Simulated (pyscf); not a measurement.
**Four-centre exchange: propane (H₃C–CH₂–CH₃) + aluminium trichloride (Cl–Al(Cl)–Cl) -> H₃C–CH(CH₃)–Al(Cl)–Cl + hydrogen chloride (HCl)**

Gas phase, singlet surface, charge 0. Bonds broken: C2–H7, Al12–Cl13. Bonds formed: C2–Al12, H7–Cl13. PySCF, gas phase, ωB97X-D3(BJ)/def2-SVP geometries.

Transition state (Å):

```xyz
15

C     -1.6727     1.0523    -0.8098
C     -0.6832     1.0713     0.3800
C     -1.0850     0.0745     1.4781
H     -2.7026     1.2296    -0.4569
H     -1.6729     0.0683    -1.3125
H     -1.4296     1.8124    -1.5669
H      0.7631     1.6310     0.8698
H     -0.7647     2.0953     0.8045
H     -0.3760     0.0881     2.3222
H     -1.1038    -0.9552     1.0892
H     -2.0876     0.3043     1.8767
Al     0.9889     0.4432    -0.5992
Cl     2.1986     1.6123     1.0758
Cl     1.3274    -1.6208    -0.4548
Cl     1.4259     1.4106    -2.4102
```

One imaginary mode, 836i cm⁻¹; descent along it reached the two sides named, in the forms told below.

```
bond       change  reactant side (Å)  saddle  product side
---------  ------  -----------------  ------  ------------
C2–H7      breaks              1.121   1.626           4.0
Al12–Cl13  breaks              2.087   2.374         2.569
C2–Al12     forms                2.9   2.037         1.944
H7–Cl13     forms                2.8   1.450         1.295
```

Electronic energies relative to the separated reactants (kJ/mol):

| level | barrier | reaction energy | reverse barrier |
|---|---|---|---|
| ωB97X-D3(BJ)/def2-TZVP | 170.4 | +168.6 | 1.8 |
| PBE/def2-TZVP | 167.6 | +164.4 | 3.2 |
| r²SCAN/def2-TZVP | 168.6 | +173.6 | -4.9 |
| B3LYP-D3(BJ)/def2-TZVP | 177.5 | +165.7 | 11.7 |
| PBE0-D3(BJ)/def2-TZVP | 161.4 | +164.0 | -2.6 |
| M06-2X/def2-TZVP | 176.6 | +166.6 | 10.0 |
| ωB97M-D3(BJ)/def2-TZVP | 180.5 | +165.9 | 14.5 |
| HF/def2-TZVP | 284.4 | +194.7 | 89.7 |

With ωB97M-D3(BJ)/def2-TZVP energies and thermal terms (ideal gas, 1 atm, RRHO with modes under 100 cm⁻¹ raised to 100, one conformer, R ln 2 for chiral ones without a mode under 150 cm⁻¹), in kJ/mol:

| T (K) | ΔH‡ | ΔG‡ | ΔH | ΔG |
|---|---|---|---|---|
| 298 | 168.1 | 215.1 | +156.8 | +158.0 |
| 600 | 172.3 | 261.2 | +161.0 | +157.5 |
| 900 | 176.8 | 304.6 | +164.1 | +155.0 |
| 1200 | 181.0 | 346.6 | +166.5 | +151.6 |

On the reactant side the descent ends in a complex, 25.4 kJ/mol under the separated species and 195.8 kJ/mol under the saddle at ωB97X-D3(BJ)/def2-TZVP. On the product side the descent ends in an adduct with a Al–Cl contact, 46.8 kJ/mol under the separated species and 48.6 kJ/mol under the saddle at ωB97X-D3(BJ)/def2-TZVP. At r²SCAN, PBE0-D3(BJ) the saddle lies under the separated products, which points to a path from their complex (located at ωB97X-D3(BJ) alone), and parting the products costs more than the saddle. What is counted as broken (Al–Cl) persists as a longer contact in the product adduct; parting that adduct is a step of its own. One saddle was located; it need not be the lowest between these sides.
